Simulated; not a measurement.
Bond stretch in SMILES C#CC (C3H4). The C3–H7 bond (C3 also carries C; H7 carries nothing else) is varied alone, starting from the PBE0/def2-TZVP optimised geometry.

Computed with FIC MRCISD+Q on CASSCF(2,2)/cc-pVTZ, frozen core run with an electronic-structure code.

Question: Relative to R = 1.06 Å, what are the energies at R = 0.95, 1.33, 1.41, 1.93 Å?

Answer: 30.2 kJ/mol at 0.95 Å, 87.4 kJ/mol at 1.33 Å, 129.8 kJ/mol at 1.41 Å, 388.6 kJ/mol at 1.93 Å.
